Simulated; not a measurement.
Gas-phase reaction in SMILES: C[SiH2]CC(C)=O → C=C[SiH2]COC [ethenyl(methoxymethyl)silane]

Quantity: isomerisation energy (electronic), in kcal/mol. Set-up: frozen cores in correlated levels; 6-311+G** with 5d, 6d on Na to Ar; 6-31G* and kin with 6d, 5d where marked; LANL2DZ with its own core potentials from Na on; no spin-orbit coupling; non-relativistic. Basis-set limits of correlation are two-point, X^-3; Hartree-Fock from the larger set. Ab initio and DFT rows: single points at B3LYP-D3(BJ) geometries.

Coupled cluster is a level with limits of its own, used here on species with T1 under 0.025 (0.045 for open shells) and stable references: CCSD(T)/CBS(cc-pV(T+d)Z,cc-pV(Q+d)Z).

Value to compare with, CCSD(T)/CBS(cc-pV(T+d)Z,cc-pV(Q+d)Z): 39.6 kcal/mol.

| level | program | isomerisation energy (electronic) (kcal/mol) | difference |
|---|---|---|---|
| HF/STO-3G | unnamed code | 31.6 | -8.0 |
| HF/3-21G | unnamed code | 32.3 | -7.3 |
| HF/LANL2DZ | unnamed code | 34.8 | -4.8 |
| HF/6-31G* | unnamed code | 39.2 | -0.4 |
| HF/6-311+G** | unnamed code | 38.1 | -1.5 |

Among the 5 habitual levels, HF/STO-3G lies farthest from CCSD(T)/CBS(cc-pV(T+d)Z,cc-pV(Q+d)Z) (-8.0 kcal/mol) and HF/6-31G* nearest (-0.4); 0 of 5 lie above it, and their mean absolute difference is 4.4 kcal/mol, the median 4.8. One case shows no general order.

The sets are all those run for this method; left out are runs that failed, that the program found above a lower state of the same kind, or whose <S^2> lies over 0.5 above the pure value.
